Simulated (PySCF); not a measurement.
Gas-phase reaction: GeH2 + GeH2Cl2 ⇌ GeHCl + GeH3Cl

Method: PySCF energies plus ideal-gas RRHO corrections (1 bar). † marks an energy on the PBE0/def2-TZVP geometry and frequencies; other levels use their own. MP2 freezes the core. 6-31G* has spherical d functions here. All species are closed-shell singlets. Ge: all electrons, no relativistic terms. GeH2, GeHCl: computed as isolated molecules; such fragments, hydroxides, amides, oligomers or adducts are transient or little studied in the gas. MP2 isn't extrapolated to the basis-set limit; its ΔH°(298 K) is -43.1 kJ in def2-SVP and -48.4 kJ in def2-TZVPP. The harmonic model lacks anharmonicity and excited electronic states, which grow with temperature; levels with a mode under 35 cm⁻¹ are left out.

ΔH° and ΔS° at 298 K: BLYP/def2-TZVP† -62 kJ, 7 J/K; HF/6-31G* -46 kJ, 8 J/K; MP2/def2-SVP† -43 kJ, 7 J/K.

**Question.** With the heat capacities included, give log10 K (1 bar) at 500, 1000, 1400, 1600, 2000 K from BLYP/def2-TZVP†, HF/6-31G*, MP2/def2-SVP†.

**Answer.** 
```
T (K)  BLYP/def2-TZVP†  HF/6-31G*  MP2/def2-SVP†
-----  ---------------  ---------  -------------
500                6.8        5.2            4.9
1000               3.5        2.8            2.5
1400               2.6        2.0            1.9
1600               2.3        1.8            1.7
2000               1.8        1.5            1.4
```
